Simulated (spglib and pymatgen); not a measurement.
Space group P4/mmm (No. 123); a = b = 4.1157 Å, c = 8.2188 Å, α = β = γ = 90.00°

```csv
atom,site,symmetry,x,y,z
Ce,1a,4/mmm,0.0000,0.0000,0.0000
Y,1b,4/mmm,0.0000,0.0000,0.5000
Pd,1c,4/mmm,0.5000,0.5000,0.0000
Pd,1d,4/mmm,0.5000,0.5000,0.5000
Pd,4i,2mm.,0.0000,0.5000,0.2482
```

How many optical modes are there at Γ, of which symmetry, and which show in IR and Raman spectra?

Point group 4/mmm, 8 atoms in the primitive cell, 24 modes. Γ = A1g + B1g + 2Eg + 5A2u + B2u + 6Eu. Acoustic: A2u + Eu. IR active: 4A2u + 5Eu. Raman active: A1g + B1g + 2Eg. Silent: B2u. (Labels as in phonopy's character tables, standard setting.)

Can this crystal be polar, piezoelectric or chiral, and how many independent tensor components has it?


| Property | Result |
|---|---|
| Point group | 4/mmm |
| Centre of inversion | yes |
| Chiral (Sohncke) group | no |
| Spontaneous polarisation | forbidden |
| Dielectric tensor | 2 independent; non-zero ε11, ε22, ε33 |
| Piezoelectric tensor | all zero |
| Elastic tensor | 6 independent; non-zero C11, C12, C13, C22, C23, C33, C44, C55, C66 |

(Cartesian frame: a along x, b in the xy plane; Voigt indices.)

Structure: Materials Project mp-1226462, relaxed with DFT. Worked out with spglib and pymatgen to 0.01 Å.
